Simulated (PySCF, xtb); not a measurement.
CH₆O₂Si₂, SMILES OC([SiH2][SiH3])=O.

GFN2-xTB run with xtb at its own geometry gives an orbital gap of 3.39 eV and a dipole moment of 1.90 D.

Geometry: ωB97X-D3(BJ)/def2-SVP. The values are those of a single conformer.

**Question.** What does PBE/def2-TZVP (PySCF) give? (An estimate is asked for; the answer gives what the named calculation found.)

**Answer.** gap 4.43 eV (levels -6.36 and -1.93 eV), dipole 1.42 D.
